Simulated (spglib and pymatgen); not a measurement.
Simulated powder pattern, Cu Kα, λ = 1.54184 Å (kinematic, ideal powder, no thermal factors, no anomalous dispersion; the 14 strongest lines at most, above 1 %, up to 2θ = 90°):

```tsv
2θ (°)	I/Imax (%)
18.74	21
21.39	29
22.82	17
27.66	67
30.55	26
31.15	37
33.62	44
34.40	100
35.84	20
36.60	18
38.96	17
45.20	17
55.91	28
57.54	22
```

### Question
Which structure gives this pattern?
A) LaAl3, P6₃/mmc (No. 194), a = b = 6.6946 Å, c = 4.6225 Å, α = β = 90.00°, γ = 120.00°
B) LaAl, Cmcm (No. 63), a = 9.4714 Å, b = 7.7946 Å, c = 5.7423 Å, α = β = γ = 90.00°
C) LaBr2, P6₃/mmc (No. 194), a = b = 4.1369 Å, c = 15.2666 Å, α = β = 90.00°, γ = 120.00°
D) LaAl2, Fd-3m, origin choice 1 (No. 227), a = b = c = 8.1289 Å, α = β = γ = 90.00°

### Answer
B, LaAl, Cmcm (No. 63), a = 9.4714 Å, b = 7.7946 Å, c = 5.7423 Å, α = β = γ = 90.00°

Other candidates: LaAl2, DFT-relaxed, Materials Project mp-2694; LaBr2, DFT-relaxed, Materials Project mp-28572; LaAl3, DFT-relaxed, Materials Project mp-959.

Structure: Materials Project mp-12684, relaxed with DFT. (spglib and pymatgen; tolerance 0.01 Å.)
